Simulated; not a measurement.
trifluoroiodomethane (CF3I), singlet, at a GFN2-xTB geometry (core potentials on I); the program with B3LYP/def2-SVP.

The program was given this input:
Input for the program:
```yaml
crystal:
  periodic: [false, false, false]
  atoms:
    - {symbol: F, position_ang: [-1.66535810, 1.18875203, -0.23640787]}
    - {symbol: C, position_ang: [-1.18219702, -0.02355094, -0.03090795]}
    - {symbol: F, position_ang: [-1.66741670, -0.47662579, 1.11129972]}
    - {symbol: F, position_ang: [-1.60546198, -0.81050249, -1.00399960]}
    - {symbol: I, position_ang: [0.97240214, 0.01937154, 0.02542297]}
basis:
  gaussian:
    orbitals: def2-SVP
hamiltonian:
  xc: b3lyp
accuracy: high
```

What the program printed (banner, timings and long lists left out):

```
Functional definition: B3LYP
1852 factors; integrals over basis functions are off by at most 9.3e-9 eV
mean field evaluation 1: about -17281.1092 eV, gradient 3.9e1 eV
mean field evaluation 2: about -17278.0556 eV, gradient 6.0e1 eV
mean field evaluation 4: about -17283.2917 eV, gradient 1.6e0 eV
mean field evaluation 8: about -17283.4383 eV, gradient 1.7e-1 eV
mean field evaluation 16: about -17283.4384 eV, gradient 7.1e-6 eV
mean field -17283.43842655 eV, -635.1546470403 hartree, gradient 2.4e-8 eV, S^2 0.000000; 0 other end points of the search recorded, 0 dependent functions left out
reference -17283.43845386 eV, -635.1546480441 hartree; 29, 29 occupied and 53, 53 virtual orbitals, 1852 factors
Total energy: -17283.43845386 eV, -635.1546480441 hartree
```
